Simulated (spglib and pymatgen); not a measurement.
Simulated powder pattern, Cu Kα1, λ = 1.54056 Å (kinematic, ideal powder, no thermal factors, no anomalous dispersion; the 14 strongest lines at most, above 1 %, up to 2θ = 90°):

| 2θ (°) | I/Imax (%) |
|---|---|
| 23.25 | 19 |
| 25.27 | 11 |
| 31.77 | 70 |
| 34.60 | 100 |
| 35.85 | 32 |
| 40.85 | 42 |
| 42.11 | 43 |
| 43.49 | 28 |
| 57.59 | 16 |
| 61.19 | 26 |
| 64.43 | 11 |
| 65.35 | 32 |
| 74.10 | 11 |
| 80.97 | 12 |

Q: Pick the candidate that matches the pattern.
A. PrSnPt, P-62m (No. 189), a = b = 7.6455 Å, c = 4.1581 Å, α = β = 90.00°, γ = 120.00°
B. Pr3SnN, Pm-3m (No. 221), a = b = c = 5.0505 Å, α = β = γ = 90.00°
C. BaSn3Pt, I4mm (No. 107), a = b = 4.9337 Å, c = 11.2168 Å, α = β = γ = 90.00°
D. SiSnPt5, P4/mmm (No. 123), a = b = 3.9830 Å, c = 7.0431 Å, α = β = γ = 90.00°

A: A, PrSnPt, P-62m (No. 189), a = b = 7.6455 Å, c = 4.1581 Å, α = β = 90.00°, γ = 120.00°

Other candidates: SiSnPt5, DFT-relaxed, Materials Project mp-1025324; BaSn3Pt, DFT-relaxed, Materials Project mp-30433; Pr3SnN, DFT-relaxed, Materials Project mp-1206822.

Structure: Materials Project mp-20390, relaxed with DFT. (spglib and pymatgen; tolerance 0.01 Å.)
